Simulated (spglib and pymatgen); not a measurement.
Input:

```
SmAlPd
1.0
    7.04038     0.00000     0.00000
    0.00000     4.50684     0.00000
    0.00000     0.00000     7.78136
Sm Al Pd
4 4 4
Direct
  0.53653   0.25000   0.17791
  0.46347   0.75000   0.82209
  0.96347   0.75000   0.67791
  0.03653   0.25000   0.32209
  0.64070   0.25000   0.56347
  0.35930   0.75000   0.43653
  0.85930   0.75000   0.06347
  0.14070   0.25000   0.93653
  0.77808   0.25000   0.88178
  0.22192   0.75000   0.11822
  0.72192   0.75000   0.38178
  0.27808   0.25000   0.61822
```

**Question.** Reduce this cell to its standard setting and name the space group.

**Answer.** Orthorhombic, point group mmm, Pearson symbol oP12; the primitive cell holds 12 atoms. Sites, in one of the equivalent choices of origin:

Space group Pnma (No. 62); a = 7.040 Å, b = 4.507 Å, c = 7.781 Å, α = β = γ = 90.00°

| atom | site | symmetry | x | y | z |
|---|---|---|---|---|---|
| Sm | 4c | .m. | 0.0365 | 0.2500 | 0.3221 |
| Al | 4c | .m. | 0.1407 | 0.2500 | 0.9365 |
| Pd | 4c | .m. | 0.2219 | 0.7500 | 0.1182 |

The structure is the DFT-relaxed one (GGA, GGA+U or r2SCAN) of Materials Project entry mp-1102212. (spglib and pymatgen; tolerance 0.01 Å.)
